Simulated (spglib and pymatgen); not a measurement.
Film: Ba3PbO, Pm-3m (No. 221), a = b = c = 5.5218 Å, α = β = γ = 90.00°.

Substrate: CaF2, Fm-3m (No. 225), a = b = c = 5.5160 Å, α = β = γ = 90.00°; face (111).

**Question.** How well do low-index faces of Ba3PbO match CaF2 (111)? Give a small common cell within about 3 % in length and 1 % in angle.

**Answer.** Several could match; the one computed here: lattice matching after Zur and McGill, cells up to 250 Å², about 3 % in length and 1 % in angle, strain as put on the film; geometry alone, chemistry at the interface ignored.

| film face | film meshes | substrate meshes | area (Å²) | side 1 (Å) | side 2 (Å) | angle (°) | strain 1 (%) | strain 2 (%) |
|---|---|---|---|---|---|---|---|---|
| (001) | 7 | 16 | 210.8 | 7.80 | 27.30 | 81.8 | -0.1 | -1.1 |
| (110) | 5 | 16 | 210.8 | 7.80 | 27.02 | 90.0 | -0.1 | -2.1 |
| (111) | 1 | 4 | 52.7 | 7.80 | 7.80 | 60.0 | -0.1 | -0.1 |
| (211) | none | – | – | – | – | – | – | – |

CaF2: The structure is the DFT-relaxed one (GGA, GGA+U or r2SCAN) of Materials Project entry mp-2741.

Structure: Materials Project mp-29242, relaxed with DFT. By spglib and pymatgen, symprec 0.01 Å.
